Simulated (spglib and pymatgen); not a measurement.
Space group P6₃/mmc (No. 194); a = b = 3.9791 Å, c = 9.7743 Å, α = β = 90.00°, γ = 120.00°

| atom | site | symmetry | x | y | z |
|---|---|---|---|---|---|
| La | 2a | -3m. | 0.0000 | 0.0000 | 0.0000 |
| I | 2c | -6m2 | 0.3333 | 0.6667 | 0.2500 |

The cell is strained by -2 % along [010]; perpendicular directions and fractional coordinates are kept.

Q: What space group results, and how do the sites split?

A: Orthorhombic, point group mmm (order 8, from 24), Pearson symbol oS8. (No energy is implied.) Sites in one of the equivalent settings:

Space group Cmcm (No. 63); a = 3.8995 Å, b = 6.8920 Å, c = 9.7743 Å, α = β = γ = 90.00°

| atom | site | symmetry | x | y | z |
|---|---|---|---|---|---|
| La | 4a | 2/m.. | 0.0000 | 0.0000 | 0.0000 |
| I | 4c | m2m | 0.0000 | 0.6667 | 0.2500 |

The structure is the DFT-relaxed one (GGA, GGA+U or r2SCAN) of Materials Project entry mp-22860. (spglib and pymatgen; tolerance 0.01 Å.)
